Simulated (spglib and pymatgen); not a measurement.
Space group P6₃/mmc (No. 194); a = 4.9088 Å, b = 4.9088 Å, c = 7.7733 Å, α = 90.00°, β = 90.00°, γ = 120.00°

```
atom  site  symmetry       x       y       z
----  ----  --------  ------  ------  ------
Ta      4f       3m.  0.3333  0.6667  0.0597
Ga      2a      -3m.  0.0000  0.0000  0.0000
Ni      6h       mm2  0.3438  0.1719  0.2500
```

All Ta atoms are moved by 0.15 Å along [001], the rest is kept.

Task: Give the symmetry of the changed crystal and its independent sites.

Result: Hexagonal, point group 6mm (order 12, from 24), Pearson symbol hP12. (No energy is implied.) Sites in one of the equivalent settings:

Space group P6₃mc (No. 186); a = b = 4.909 Å, c = 7.773 Å, α = β = 90.00°, γ = 120.00°

```json
[
 {"atom": "Ta", "site": "2b", "symmetry": "3m.", "x": "0.3333", "y": "0.6667", "z": "0.4595"},
 {"atom": "Ta", "site": "2b", "symmetry": "3m.", "x": "0.3333", "y": "0.6667", "z": "0.0790"},
 {"atom": "Ga", "site": "2a", "symmetry": "3m.", "x": "0.0000", "y": "0.0000", "z": "0.0000"},
 {"atom": "Ni", "site": "6c", "symmetry": ".m.", "x": "0.3438", "y": "0.1719", "z": "0.2500"}
]
```

Coordinates from mp-1218018 of the Materials Project (computed, not measured). Worked out with spglib and pymatgen to 0.01 Å.
